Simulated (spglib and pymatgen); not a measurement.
An unreduced description of a crystal follows.

```cif
data_B16Dy4W4
_chemical_formula_sum 'B16 Dy4 W4'
_space_group_name_H-M_alt 'P 1'
_space_group_IT_number 1
_cell_length_a 12.19417
_cell_length_b 11.64460
_cell_length_c 7.02971
_cell_angle_alpha 90.000
_cell_angle_beta 98.791
_cell_angle_gamma 162.733
loop_
_space_group_symop_operation_xyz
  'x, y, z'
loop_
_atom_site_label
_atom_site_type_symbol
_atom_site_fract_x
_atom_site_fract_y
_atom_site_fract_z
_atom_site_occupancy
B1 B 0.20470 0.83052 0.68751 1
B2 B 0.11486 0.59488 0.59767 1
B3 B 0.94236 0.18881 0.42517 1
B4 B 0.01496 0.76141 0.49777 1
B5 B 0.25262 0.49232 0.73543 1
B6 B 0.75262 0.87844 0.23543 1
B7 B 0.44236 0.56143 0.92517 1
B8 B 0.61486 0.50036 0.09767 1
B9 B 0.36255 0.32735 0.84536 1
B10 B 0.84246 0.82248 0.32527 1
B11 B 0.09477 0.99549 0.57758 1
B12 B 0.70470 0.44440 0.18751 1
B13 B 0.59477 0.05957 0.07758 1
B14 B 0.51496 0.13403 0.99777 1
B15 B 0.86255 0.26327 0.34536 1
B16 B 0.34246 0.72796 0.82527 1
Dy1 Dy 0.60132 0.68345 0.58413 1
Dy2 Dy 0.85600 0.63939 0.83881 1
Dy3 Dy 0.10132 0.38471 0.08413 1
Dy4 Dy 0.35600 0.93813 0.33881 1
W1 W 0.85874 0.37563 0.84155 1
W2 W 0.09858 0.11547 0.08139 1
W3 W 0.59858 0.94721 0.58139 1
W4 W 0.35874 0.20737 0.34155 1
```

Task: Determine the space group and list the independent atoms.

Result: Orthorhombic, point group mmm, Pearson symbol oP24; the primitive cell holds 24 atoms. Sites, in one of the equivalent choices of origin:

Space group Pbam (No. 55); a = 6.026 Å, b = 11.645 Å, c = 3.620 Å, α = β = γ = 90.00°

| atom | site | symmetry | x | y | z |
|---|---|---|---|---|---|
| Dy | 4g | ..m | 0.3727 | 0.3506 | 0.0000 |
| B | 4h | ..m | 0.2137 | 0.1863 | 0.5000 |
| B | 4h | ..m | 0.1339 | 0.0320 | 0.5000 |
| B | 4h | ..m | 0.1138 | 0.4527 | 0.5000 |
| B | 4h | ..m | 0.0240 | 0.3069 | 0.5000 |
| W | 4g | ..m | 0.3699 | 0.0841 | 0.0000 |

The structure is the DFT-relaxed one (GGA, GGA+U or r2SCAN) of Materials Project entry mp-1192160. By spglib and pymatgen, symprec 0.01 Å.
